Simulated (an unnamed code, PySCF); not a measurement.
Potential energy curve for Be₂, singlet. Each curve is given relative to its own lowest point near equilibrium.

```
R / Å     A     B     C     D
-----  ----  ----  ----  ----
1.87   52.0  66.6  76.9  71.2
2.04   14.6  25.8  30.4  28.0
2.15    3.9  12.2  14.2  13.8
2.26    0.0   4.7   5.1   6.0
2.40    1.3   0.7   0.3   1.5
2.42    1.8   0.5   0.0   1.2
2.52    5.6   0.0   0.0   0.2
2.64   11.1   0.5   1.8   0.0
2.68   13.1   0.7   2.6   0.0
2.76   17.0   1.3   4.7   0.1
2.91   23.8   2.5   9.0   0.3
3.11   31.4   3.6  14.8   0.2
3.42   39.8   4.5  22.5  -0.3
3.75   45.5   5.0  28.2  -0.9
4.12   49.0   5.3  31.7  -1.2
4.52   50.8   5.6  33.5  -1.2
5.06   51.9   6.0  34.5  -1.1
5.52   52.2   6.3  34.9  -1.0
6.20   52.3   6.5  35.0  -0.8
6.77   52.3   6.6  35.0  -0.8
7.42   52.3   6.7  34.9  -0.7
```

Energies in kJ/mol.

Task: Assign the columns to these levels of theory: the unnamed code with SC NEVPT2 on CASSCF(4,8)/cc-pVTZ, frozen core; CCSDT on RHF/cc-pVTZ, frozen core run with the unnamed code; restricted r2SCAN/cc-pVTZ (PySCF 2.14.0); PySCF 2.14.0 with unrestricted r2SCAN/cc-pVTZ.

Result: A is UKS-r2SCAN; B is RCCSDT; C is RKS-r2SCAN; D is NEVPT2.

The unrestricted determinant behind UKS-r2SCAN is spin-contaminated at 1.87 to 3.11 Å (<S²> up to 0.8, against 0.00 for a pure singlet).
